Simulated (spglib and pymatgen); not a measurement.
Space group C2/c (No. 15); a = 13.809 Å, b = 5.503 Å, c = 9.723 Å, α = 90.00°, β = 102.49°, γ = 90.00°

```csv
atom,site,symmetry,x,y,z
Rb,4d,-1,0.2500,0.2500,0.5000
Eu,4e,2,0.0000,0.1784,0.7500
S,8f,1,0.0876,0.2628,0.1126
O,8f,1,0.0192,0.1946,0.4078
O,8f,1,0.3935,0.0030,0.3168
O,8f,1,0.3831,0.2241,0.0263
O,8f,1,0.1453,0.0676,0.2017
```

List the spots of the zero-order Laue zone for the beam along [100].

one of each Friedel pair, out to 0.64 1/Å (kinematic intensities, thin crystal, no double diffraction; above 0.5 % of the strongest):

```
hkl     g (1/Å)  d (Å)  I (%)
------  -------  -----  -----
002       0.211  4.747    2.4
020       0.363  2.752    100
021       0.378  2.643    2.9
0 2 -1    0.378  2.643    2.9
022       0.420  2.381     25
0 2 -2    0.420  2.381     25
004       0.421  2.373     17
023       0.482  2.076    8.5
0 2 -3    0.482  2.076    8.5
024       0.556  1.797    3.4
0 2 -4    0.556  1.797    3.4
006       0.632  1.582    1.3
025       0.640  1.563    2.4
0 2 -5    0.640  1.563    2.4
```

The structure is the DFT-relaxed one (GGA, GGA+U or r2SCAN) of Materials Project entry mp-556821. By spglib and pymatgen, symprec 0.01 Å.
